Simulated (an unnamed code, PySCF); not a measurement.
The pair A = PH3 (SMILES P) (first 4 atoms), B = CH2O2 (SMILES O=CO); geometry from B3LYP-D3(BJ)/def2-TZVP.
(charge 0, multiplicity 1):
```xyz
9

P      0.1127    -0.0974     0.6561
H      0.1900    -1.5076     0.6727
H     -1.2963    -0.0443     0.5733
H      0.3379     0.0368    -0.7360
O     -0.7526    -0.7656     3.7352
C     -0.0447    -0.0050     4.3393
O      0.8285     0.8441     3.7943
H     -0.0279     0.0872     5.4336
H      0.7908     0.7386     2.8170
```

Frozen-core correlation. Rows in 6-31G* carry no dispersion term and start afresh at each structure (6-31G* with six Cartesian d functions). MP2/6-31G* freezes PySCF's default core.

Programs: unnamed code; PySCF for 6-31G* rows.

Total energies (hartree), monomers frozen at their geometry in the pair:

| structure | HF/aug-cc-pV(D+d)Z | MP2/6-31G* | CCSD(T)/aug-cc-pV(D+d)Z |
|---|---|---|---|
| AB | -531.2779387 | -531.8019166 | -532.0170030 |
| A in the pair's basis | -342.4780176 | -342.5534212 | -342.6553236 |
| B in the pair's basis | -188.7969917 | -189.2441606 | -189.3558993 |
| A | -342.4778037 | -342.5516439 | -342.6539836 |
| B | -188.7968004 | -189.2411388 | -189.3551661 |

Question: Work out the interaction energy without and with the counterpoise correction, and the superposition error, for each level.

Answer: 
E(AB) − E(A) − E(B), times 627.509 kcal/mol, with the monomers in their own basis and then in the pair's basis:
- HF/aug-cc-pV(D+d)Z: -2.09 uncorrected, -1.84 corrected; the monomers gain 0.25 kcal/mol from borrowed functions
- MP2/6-31G*: -5.73 uncorrected, -2.72 corrected; the monomers gain 3.01 kcal/mol from borrowed functions
- CCSD(T)/aug-cc-pV(D+d)Z: -4.93 uncorrected, -3.63 corrected; the monomers gain 1.30 kcal/mol from borrowed functions
